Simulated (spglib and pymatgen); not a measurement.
Space group P6₃/mmc (No. 194); a = b = 5.494 Å, c = 13.400 Å, α = β = 90.00°, γ = 120.00°

```json
[
 {"atom": "Nb", "site": "2b", "symmetry": "-6m2", "x": "0.0000", "y": "0.0000", "z": "0.2500"},
 {"atom": "Nb", "site": "4f", "symmetry": "3m.", "x": "0.3333", "y": "0.6667", "z": "0.0891"},
 {"atom": "Rh", "site": "6h", "symmetry": "mm2", "x": "0.5046", "y": "0.0092", "z": "0.2500"},
 {"atom": "Rh", "site": "12k", "symmetry": ".m.", "x": "0.3320", "y": "0.1660", "z": "0.0825"}
]
```

### Question
Decompose the zone-centre vibrations into irreducible representations and say which are IR or Raman active.

### Answer
Point group 6/mmm, 24 atoms in the primitive cell, 72 modes. Γ = 4A1g + 2A2g + 5B1g + B2g + 5E1g + 7E2g + A1u + 5A2u + 2B1u + 4B2u + 7E1u + 5E2u. Acoustic: A2u + E1u. IR active: 4A2u + 6E1u. Raman active: 4A1g + 5E1g + 7E2g. Silent: 2A2g + 5B1g + B2g + A1u + 2B1u + 4B2u + 5E2u. (Labels as in phonopy's character tables, standard setting.)

Structure: Materials Project mp-1191559, relaxed with DFT. By spglib and pymatgen, symprec 0.01 Å.
